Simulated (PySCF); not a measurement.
Gas-phase reaction: BF3.H2O = BF3 + H2O

Method: PySCF energies plus ideal-gas RRHO corrections (1 bar). † marks an energy on the PBE0/def2-TZVP geometry and frequencies; other levels use their own. MP2 freezes the core. All species are closed-shell singlets. Adducts (BF3.H2O) have no counterpoise correction, and HF, PBE, BLYP, B3LYP and PBE0 lack dispersion. BF3.H2O: computed as isolated molecules; such fragments, hydroxides, amides, oligomers or adducts are transient or little studied in the gas. MP2 isn't extrapolated to the basis-set limit; its ΔH°(298 K) is 53.5 kJ in def2-SVP and 33.1 kJ in def2-TZVPP. The harmonic model lacks anharmonicity and excited electronic states, which grow with temperature; levels with a mode under 35 cm⁻¹ are left out. Internal rotation in BF3.H2O is treated as a harmonic vibration of one conformer, which makes the entropy rough.

ΔH° and ΔS° at 298 K: BLYP/def2-TZVP† 16 kJ, 123 J/K; HF/def2-TZVP† 14 kJ, 123 J/K; MP2/def2-SVP† 53 kJ, 123 J/K; PBE0/def2-QZVP† 30 kJ, 123 J/K; PBE0/def2-TZVP 36 kJ, 123 J/K.

Task: With the heat capacities included, give log10 K (1 bar) at 600, 800, 1000, 1800, 2000 K from BLYP/def2-TZVP†, HF/def2-TZVP†, MP2/def2-SVP†, PBE0/def2-QZVP†, PBE0/def2-TZVP.

Result: 
| T (K) | BLYP/def2-TZVP† | HF/def2-TZVP† | MP2/def2-SVP† | PBE0/def2-QZVP† | PBE0/def2-TZVP |
|---|---|---|---|---|---|
| 600 | 5.0 | 5.1 | 1.7 | 3.7 | 3.2 |
| 800 | 5.2 | 5.3 | 2.7 | 4.3 | 3.9 |
| 1000 | 5.3 | 5.4 | 3.3 | 4.6 | 4.3 |
| 1800 | 5.3 | 5.4 | 4.2 | 4.9 | 4.7 |
| 2000 | 5.3 | 5.3 | 4.3 | 4.9 | 4.8 |
